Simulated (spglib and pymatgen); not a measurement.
This cell was written in a non-standard basis with a shifted origin.

```cif
data_Li2Nd4O12Os2
_chemical_formula_sum 'Li2 Nd4 O12 Os2'
_space_group_name_H-M_alt 'P 1'
_space_group_IT_number 1
_cell_length_a 9.75670
_cell_length_b 7.80833
_cell_length_c 5.47632
_cell_angle_alpha 89.408
_cell_angle_beta 89.526
_cell_angle_gamma 36.841
loop_
_space_group_symop_operation_xyz
  'x, y, z'
loop_
_atom_site_label
_atom_site_type_symbol
_atom_site_fract_x
_atom_site_fract_y
_atom_site_fract_z
_atom_site_occupancy
Li1 Li 0.33299 0.87663 0.72114 1
Li2 Li 0.83299 0.87663 0.22114 1
Nd1 Nd 0.40437 0.05661 0.23872 1
Nd2 Nd 0.76161 0.19937 0.73872 1
Nd3 Nd 0.26161 0.69665 0.20356 1
Nd4 Nd 0.90437 0.55389 0.70356 1
O1 O 0.79954 0.65372 0.11963 1
O2 O 0.36644 0.58682 0.61963 1
O3 O 0.64805 0.61053 0.51747 1
O4 O 0.01793 0.14273 0.92481 1
O5 O 0.62118 0.03347 0.54182 1
O6 O 0.54480 0.60985 0.04182 1
O7 O 0.86644 0.09954 0.32265 1
O8 O 0.51793 0.24065 0.01747 1
O9 O 0.29954 0.16644 0.82265 1
O10 O 0.04480 0.71979 0.90046 1
O11 O 0.14805 0.51261 0.42481 1
O12 O 0.12118 0.14341 0.40046 1
Os1 Os 0.33299 0.37663 0.72114 1
Os2 Os 0.83299 0.37663 0.22114 1
```

Find the space group, the conventional cell and the occupied Wyckoff positions.

Monoclinic, point group 2/m, Pearson symbol mP20; the primitive cell holds 20 atoms. Sites, in one of the equivalent choices of origin:

Space group P2₁/c (No. 14); a = 5.476 Å, b = 5.850 Å, c = 9.491 Å, α = γ = 90.00°, β = 124.65°

```json
[
 {"atom": "Li", "site": "2a", "symmetry": "-1", "x": "0.0000", "y": "0.0000", "z": "0.0000"},
 {"atom": "Nd", "site": "4e", "symmetry": "1", "x": "0.2311", "y": "0.5714", "z": "0.2486"},
 {"atom": "Os", "site": "2d", "symmetry": "-1", "x": "0.5000", "y": "0.0000", "z": "0.5000"},
 {"atom": "O", "site": "4e", "symmetry": "1", "x": "0.2657", "y": "0.2882", "z": "0.4450"},
 {"atom": "O", "site": "4e", "symmetry": "1", "x": "0.6421", "y": "0.4666", "z": "0.2436"},
 {"atom": "O", "site": "4e", "symmetry": "1", "x": "0.8453", "y": "0.3151", "z": "0.0490"}
]
```

Structure: Materials Project mp-12450, relaxed with DFT. (spglib and pymatgen; tolerance 0.01 Å.)
